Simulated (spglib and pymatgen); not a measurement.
The cell below is in an arbitrary setting: basis, origin, orientation and order of atoms are not standard.

```cif
data_K6O18S6
_chemical_formula_sum 'K6 O18 S6'
_space_group_name_H-M_alt 'P 1'
_space_group_IT_number 1
_cell_length_a 17.09946
_cell_length_b 11.71066
_cell_length_c 9.87238
_cell_angle_alpha 32.539
_cell_angle_beta 150.000
_cell_angle_gamma 136.893
loop_
_space_group_symop_operation_xyz
  'x, y, z'
loop_
_atom_site_label
_atom_site_type_symbol
_atom_site_fract_x
_atom_site_fract_y
_atom_site_fract_z
_atom_site_occupancy
K1 K 0.75308 0.43459 0.93175 1
K2 K 0.40978 0.93459 0.08845 1
K3 K 0.51028 0.43459 0.06755 1
K4 K 0.13168 0.93459 0.08845 1
K5 K 0.13168 0.43459 0.93175 1
K6 K 0.85358 0.93459 0.25415 1
O1 O 0.27988 0.19999 0.82855 1
O2 O 0.37768 0.14919 0.58565 1
O3 O 0.95268 0.18179 0.74485 1
O4 O 0.67138 0.18179 0.28185 1
O5 O 0.49238 0.68739 0.23925 1
O6 O 0.14448 0.66919 0.95315 1
O7 O 0.62958 0.14919 0.84765 1
O8 O 0.38778 0.14919 0.35395 1
O9 O 0.99628 0.19999 0.42235 1
O10 O 0.98348 0.66919 0.91475 1
O11 O 0.88568 0.71999 0.27685 1
O12 O 0.11888 0.19999 0.38395 1
O13 O 0.77098 0.18179 0.66275 1
O14 O 0.87558 0.71999 0.01485 1
O15 O 0.59198 0.68739 0.15715 1
O16 O 0.31068 0.68739 0.77625 1
O17 O 0.63378 0.71999 0.78315 1
O18 O 0.26708 0.66919 0.35935 1
S1 S 0.79835 0.12249 0.62245 1
S2 S 0.13168 0.60849 0.13645 1
S3 S 0.46501 0.74669 0.99825 1
S4 S 0.79835 0.77779 0.96715 1
S5 S 0.46501 0.09139 0.65355 1
S6 S 0.13168 0.26069 0.48425 1
```

What is the symmetry of this crystal? Give space group, standard cell and sites.

Trigonal, point group 32, Pearson symbol hP30; the primitive cell holds 30 atoms. Sites, in one of the equivalent choices of origin:

Space group P321 (No. 150); a = b = 9.872 Å, c = 6.299 Å, α = β = 90.00°, γ = 120.00°

| atom | site | symmetry | x | y | z |
|---|---|---|---|---|---|
| K | 3e | .2. | 0.0000 | 0.2781 | 0.0000 |
| K | 3f | .2. | 0.3786 | 0.3786 | 0.5000 |
| S | 2d | 3.. | 0.3333 | 0.6667 | 0.1879 |
| S | 2c | 3.. | 0.0000 | 0.0000 | 0.3261 |
| S | 2d | 3.. | 0.6667 | 0.3333 | 0.1568 |
| O | 6g | 1 | 0.1790 | 0.5397 | 0.2472 |
| O | 6g | 1 | 0.5021 | 0.2561 | 0.2146 |
| O | 6g | 1 | 0.1354 | 0.1482 | 0.2654 |

Structure: Materials Project mp-558546, relaxed with DFT. Analysis: spglib and pymatgen, 0.01 Å.
